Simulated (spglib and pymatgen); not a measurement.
# Cs2SiAs2 in Ibam

```cif
data_As8Cs8Si4
_chemical_formula_sum 'Cs8 Si4 As8'
_space_group_name_H-M_alt 'Ibam'
_space_group_IT_number 72
_space_group_name_Hall '-I 2 2c'
_cell_length_a 7.65815
_cell_length_b 14.60000
_cell_length_c 6.46984
_cell_angle_alpha 90.000
_cell_angle_beta 90.000
_cell_angle_gamma 90.000
loop_
_space_group_symop_operation_xyz
  'x, y, z'
  '-x, -y, -z'
  '-x, -y, z'
  'x, y, -z'
  'x, -y, -z+1/2'
  '-x, y, z+1/2'
  '-x, y, -z+1/2'
  'x, -y, z+1/2'
  'x+1/2, y+1/2, z+1/2'
  '-x+1/2, -y+1/2, -z+1/2'
  '-x+1/2, -y+1/2, z+1/2'
  'x+1/2, y+1/2, -z+1/2'
  'x+1/2, -y+1/2, -z'
  '-x+1/2, y+1/2, z'
  '-x+1/2, y+1/2, -z'
  'x+1/2, -y+1/2, z'
loop_
_atom_site_label
_atom_site_type_symbol
_atom_site_symmetry_multiplicity
_atom_site_Wyckoff_symbol
_atom_site_fract_x
_atom_site_fract_y
_atom_site_fract_z
_atom_site_occupancy
Cs1 Cs 8 j 0.33318 0.35400 0.00000 1
Si1 Si 4 b 0.00000 0.50000 0.25000 1
As1 As 8 j 0.34594 0.08997 0.00000 1
```

Task: Decompose the zone-centre vibrations into irreducible representations and say which are IR or Raman active.

Result: Point group mmm, 10 atoms in the primitive cell, 30 modes. Γ = 4Ag + 5B1g + 3B2g + 3B3g + 2Au + 3B1u + 5B2u + 5B3u. Acoustic: B1u + B2u + B3u. IR active: 2B1u + 4B2u + 4B3u. Raman active: 4Ag + 5B1g + 3B2g + 3B3g. Silent: 2Au. (Labels as in phonopy's character tables, standard setting.)

Task: Which tensor components does the point group allow?

Result: 
```
Item                                                                                   Result
------------------------  -------------------------------------------------------------------
Point group                                                                               mmm
Centre of inversion                                                                       yes
Chiral (Sohncke) group                                                                     no
Spontaneous polarisation                                                            forbidden
Dielectric tensor                                       3 independent; non-zero ε11, ε22, ε33
Piezoelectric tensor                                                                 all zero
Elastic tensor            9 independent; non-zero C11, C12, C13, C22, C23, C33, C44, C55, C66
```

(Cartesian frame: a along x, b in the xy plane; Voigt indices.)

Coordinates from mp-573721 of the Materials Project (computed, not measured). Analysis: spglib and pymatgen, 0.01 Å.
